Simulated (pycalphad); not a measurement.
Effect of Cu content in Al-Cu-Zn

All values are pycalphad results on the COST 507 light-alloy database (1999) (1 atm), not direct measurements. The data set is of 1999 and partly superseded. Not assessed as a whole: an extrapolation from subsystems, which can miss ternary compounds. Amounts are mole fractions of atoms.

```json
[
 {"alloy": "Al-0.2576Cu-0.6988Zn (wt.%)", "liquidus (K)": "932", "first solid": "fcc", "solidus (K)": "924", "phases at 580 K": "fcc 1.00"},
 {"alloy": "Al-1.026Cu-0.6957Zn (wt.%)", "liquidus (K)": "930", "first solid": "fcc", "solidus (K)": "904", "phases at 580 K": "fcc 0.99, ALCU_THETA 0.01"},
 {"alloy": "Al-2.04Cu-0.6916Zn (wt.%)", "liquidus (K)": "927", "first solid": "fcc", "solidus (K)": "880", "phases at 580 K": "fcc 0.98, ALCU_THETA 0.02"},
 {"alloy": "Al-3.042Cu-0.6876Zn (wt.%)", "liquidus (K)": "924", "first solid": "fcc", "solidus (K)": "859", "phases at 580 K": "fcc 0.97, ALCU_THETA 0.03"}
]
```

Database names, with the compositions (at.%) that they take in these runs: ALCU_THETA: Al 67 Cu 32.
